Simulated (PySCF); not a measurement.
Gas-phase reaction: 2 CH2FCF3 = 3 CF2 + F2 + CH4

Computed with PySCF and rigid-rotor harmonic-oscillator thermochemistry at 1 bar. † marks an energy on the PBE0/def2-TZVP geometry and frequencies; other levels use their own. MP2 and CCSD(T) freeze the core. 6-31G* has spherical d functions here. All species are closed-shell singlets. MP2 isn't extrapolated to the basis-set limit. CCSD(T) isn't extrapolated to the basis-set limit.

HF/6-31G* gives ΔH°(298 K) = 1173 kJ.

### Question
What do MP2/def2-TZVPP†, CCSD(T)/def2-TZVPP†, PBE/def2-TZVP† give?

### Answer
MP2/def2-TZVPP†: 1223 kJ; CCSD(T)/def2-TZVPP†: 1146 kJ; PBE/def2-TZVP†: 1132 kJ. For scale, ΔH°(298 K) is 1173 kJ at this level, 1152 kJ at ωB97M-V/def2-TZVP†, and runs from 1036 to 1328 kJ over the 20 levels computed († marks an energy on the PBE0/def2-TZVP geometry).
